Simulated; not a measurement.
A thermal frame of Li2S (antifluorite type), cell Li64S32, begun in the crystal structure [in the run: it stayed crystalline; mean temperature 1200 K (target 1230 K); density 1.41 g/cm³, volume +16 % from the start crystal's; mean pressure -0.8 GPa against a target of 0], from MD with r2SCAN at 1230 K. Computed with r2SCAN (plane waves, PAW).

plane-wave cutoff: 500 eV
k-points: Γ only
Fermi-Dirac width: 0.106 eV
spin: not polarised; no spin-orbit coupling

A check of the k-sampling: on the last frame of the same run a denser mesh moved the r2SCAN forces by 0.002 eV/Å rms, the static pressure by -0.01 GPa and the free energy by -1 meV/atom.

```xyz
96
Lattice="12.0164 0.0000 0.0000 0.0000 12.0164 0.0000 0.0000 0.0000 12.0164" Properties=species:S:1:pos:R:3:forces:R:3 pbc="T T T"
Li    1.5949    4.2739    4.8283   0.457  -0.810  -1.047
Li    1.8656    1.0219    4.9017   0.886   0.452  -1.055
Li    1.1958    0.5158    2.2088  -0.549   0.071   0.097
Li    1.3615    4.2768    1.1912   0.096   0.050   0.542
Li    4.2359    4.9802    0.8827   0.297  -0.303   0.210
Li    4.5687    2.1347    1.3501  -0.168  -0.518   0.412
Li    5.1015    0.8671    4.1658  -1.137   0.583  -0.579
Li    4.4936    3.9236    4.1793  -0.520   0.436   0.320
S     0.0966   -0.3920   -0.1917  -0.348   0.423   0.749
S     0.0421    2.8165    2.8092   0.222   0.192  -0.653
S     3.0877   -0.0631    3.1702   1.052  -0.560  -0.488
S     3.2102    2.9516   -0.3587  -0.660   0.365   0.737
Li    1.5227    3.9875   10.2396   0.722   0.746   0.108
Li    1.0789    1.6723   12.0644   0.519   0.039  -0.452
Li    1.8168    1.6185    8.1141   0.247  -0.128  -0.107
Li    1.5617    4.2318    7.3101   0.251   0.016   0.381
Li    4.9997    4.1824    6.9602  -1.061  -0.941   1.141
Li    5.0723    1.3940    7.6725  -0.938  -0.473  -0.251
Li    4.7561    1.1249   10.6131  -0.035   0.481  -0.305
Li    4.5285    4.1850   10.3094   0.335   0.334  -0.932
S     0.4075   -0.0042    5.9324  -1.821  -1.046   1.293
S    -0.0220    2.9647    9.0838  -0.196  -0.453  -0.622
S     3.3954   -0.0962    9.0245   0.213  -0.373  -0.034
S     2.9753    2.5848    5.9911   0.678   1.436   0.551
Li    1.0697    8.8747    5.1062  -1.091   0.718  -0.371
Li    0.4540    6.7125    3.5289   0.492  -0.155  -0.625
Li    2.3468    6.8796    0.8716  -0.507   0.649  -0.443
Li    1.3120    9.6230    1.9078   0.632   0.582  -0.673
Li    4.9886   10.6664    1.5604  -0.932   0.350   0.198
Li    5.0758    7.9046    0.7986  -0.665   0.124   0.269
Li    4.2683    7.4986    4.0853  -0.011  -0.139   0.129
Li    4.5223   10.3299    4.8638  -0.247   0.057  -0.465
S    -0.1369    5.9977   -0.1806   0.927  -0.859   0.306
S    -0.5327    8.8433    2.8463   0.715  -0.281   0.387
S     3.0770    5.7978    2.8167  -0.472  -0.109  -0.230
S     3.2070    8.8695   -0.4529   0.285  -0.317   0.506
Li    1.3585   10.2446    9.8123   0.724   0.633   0.804
Li    1.4469    7.4881    9.4534   0.766  -0.601   0.278
Li    2.1900    6.7270    6.2577  -0.482  -0.213   0.534
Li    2.4458   11.2680    7.0932  -0.455  -0.337  -0.658
Li    4.5996    9.9097    7.8085   0.145   0.197   0.143
Li    4.3300    6.8386    6.9638   0.677   0.754   0.219
Li    4.9212    7.9159   10.1622  -0.544  -0.622  -0.072
Li    5.0633   10.6661   10.5558  -0.298  -0.514  -0.336
S     0.1756    5.7787    5.6246  -0.534   0.341   0.584
S    -0.1306    8.9061    8.7437  -0.424  -0.348   0.639
S     3.3031    5.6707    8.4940  -1.084  -0.273   0.539
S     2.9960    8.8446    6.0420   1.555  -0.125   0.420
Li    7.5110    4.5971    4.4687  -0.157  -0.776   0.423
Li    7.4821    1.5778    4.3945   0.782  -0.184   0.221
Li    7.5085    1.7850    1.2839  -0.088  -0.332  -0.003
Li    7.3200    4.6925    1.7057  -0.077  -0.485  -0.608
Li   10.4662    4.4172    0.9124   0.456   0.633   1.366
Li   10.1605    1.7727    1.9110   0.074  -0.100  -0.191
Li   10.8384    1.7057    4.5729   0.550  -1.052  -0.335
Li   10.7022    4.3088    4.3496  -0.396   0.076  -0.093
S     6.4905   -0.0673   -0.1484  -0.098  -0.015   1.034
S     6.1392    3.0192    2.9493   0.185  -0.624  -0.399
S     9.1436    0.0228    3.1747  -0.755  -0.134  -0.931
S     9.0138    3.2827   -0.1396  -0.523  -1.556   0.164
Li    7.3680    4.8042   10.1390   0.244  -0.807  -0.036
Li    8.0364    1.6171   10.4790  -0.438  -0.355  -0.221
Li    7.6316    0.9990    7.4395   0.307  -0.048   0.042
Li    8.2391    3.4070    7.6571  -0.349   0.783   0.325
Li   10.5652    4.6740    7.6678   0.792  -0.503  -0.679
Li   11.0464    1.3349    7.3858  -0.453   0.315   0.027
Li   10.7460    1.4448   10.7519  -0.080  -0.450  -0.491
Li   10.6568    4.1688   10.5462  -0.198   0.794  -0.649
S     6.0331   -0.0506    5.8978   0.934  -0.513   0.743
S     6.3671    2.6251    9.1236   0.083   0.557  -0.562
S     9.2731   -0.1752    8.9417   0.099   0.506   0.193
S     9.3283    2.6857    5.7627  -0.706   0.724   0.949
Li    7.5039   10.3623    4.1502   0.362   0.174   1.169
Li    7.5414    7.0556    4.4791  -0.340   0.641   0.120
Li    7.5316    7.3622    1.2565   0.209  -0.355   0.761
Li    7.4431   10.1706    1.7628   0.345   0.327  -0.595
Li   10.0592   10.4564    1.3163   0.863   0.347   0.688
Li   10.3011    7.2985    0.9944   0.807  -0.293   1.203
Li   10.2116    7.6335    4.2022  -0.286  -0.645  -0.138
Li   10.4393   10.6436    4.4787   0.260  -0.369   0.211
S     6.0941    6.0880   -0.4168  -1.006  -0.568   1.429
S     5.9023    8.9399    3.2555   0.353   0.089  -1.725
S     8.8258    5.6971    2.9948   0.907   0.939  -0.469
S     8.9819    8.7754    0.1243  -0.549   0.629  -0.764
Li    8.2373   10.4917   10.6257  -1.274   0.048  -0.364
Li    7.5088    7.3648   10.7071   1.051   1.095  -1.164
Li    7.5377    7.2613    7.4579  -0.109  -0.067  -0.037
Li    7.5842   10.4018    7.3849   0.295  -0.293  -0.113
Li   11.0307   10.7681    7.8664   0.030   0.099  -0.611
Li   10.3469    7.7079    7.5373  -0.224  -0.105  -0.431
Li   10.5974    7.2697   10.4419  -0.163   0.132  -0.675
Li   10.6051   10.2873   10.7307   0.496  -0.171  -0.664
S     6.0018    5.7352    6.0152   1.224   0.904  -1.499
S     6.6032    9.0862    9.1375  -0.432  -0.111  -0.363
S     9.1213    5.7156    8.9126  -0.267   0.941   0.148
S     8.9176    8.7218    5.5312  -0.451   0.629   1.494
```

```json
{
  "free energy on this k-sampling (the code's own zero, frozen cores included)": "-42238.8 eV",
  "static pressure (no kinetic part)": "-1.77 GPa",
  "rms_force_component": "0.608 eV/Å",
  "largest_force": "2.47 eV/Å on atom 21",
  "Kohn-Sham gap at the supercell's Γ point": "3.11 eV"
}
```

Static stress tensor (GPa, compression positive):
```
-1.21   0.27  -0.16
 0.27  -1.67   0.15
-0.16   0.15  -2.42
```
